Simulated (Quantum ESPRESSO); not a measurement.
Quantum ESPRESSO 7.5, DFT, PBE, plane waves, SSSP 1.1.2 efficiency PBE: rock-salt MnO (type II order), antiferromagnetic, atoms displaced (Mn4O4), 8 atoms, spin-polarised from an antiferromagnetic start (nspin = 2, starting_magnetization ±0.5 on Mn). Basis and mesh were picked for this test and aren't claimed converged.

```yaml
cell: 10.89, 5.44, 5.44 Å; 33.6, 33.6, 33.6°
distance_to_the_nearest_atom: 1.99 to 2.08 Å
task: scf
k mesh: 3×5×5
ecutwfc: 45 Ry
ecutrho: 360 Ry
occupations: smearing
smearing: gaussian
degauss: 0.005 Ry
conv_thr: 8e-09 Ry
tprnfor: true
tstress: false
k-point pools (-nk): 8
diagonalization: david (default)
k-points computed (for each spin): 38
bands: 50
electrons: 84
G-vectors of the density: 68221
FFT grid: 125×64×64
```

One run each.

All on 8 ranks. Base settings, kept where nothing else is said: mixing_mode = plain (default), mixing_beta = 0.7 (default), mixing_ndim = 8 (default). The settings tried:
- the base settings
- mixing_beta = 0.2
- mixing_mode = TF, mixing_beta = 0.2
- mixing_mode = TF, mixing_beta = 0.1
- mixing_beta = 0.1
- mixing_beta = 1
- mixing_beta = 0.4
- mixing_ndim = 2

Problem. Predict which of these converge in the fewest SCF iterations.

Solution. Fewest SCF iterations, with those close behind: mixing_beta = 0.4 (15); mixing_beta = 0.2 (17); mixing_mode = TF, mixing_beta = 0.2 (18). Most among those that reach the base run's result: mixing_mode = TF, mixing_beta = 0.1 (28); mixing_beta = 0.1 (25). No count from: mixing_ndim = 2 (unfinished when stopped at the time that we allowed, after 40 SCF iterations). All the others converged.

```csv
setting,SCF iterations,end
mixing_beta = 0.4,15,converged
mixing_beta = 0.2,17,converged
"mixing_mode = TF, mixing_beta = 0.2",18,converged
the base settings,22,converged
mixing_beta = 1,22,converged
mixing_beta = 0.1,25,converged
"mixing_mode = TF, mixing_beta = 0.1",28,converged
```

9 planned settings were not run, for want of time.
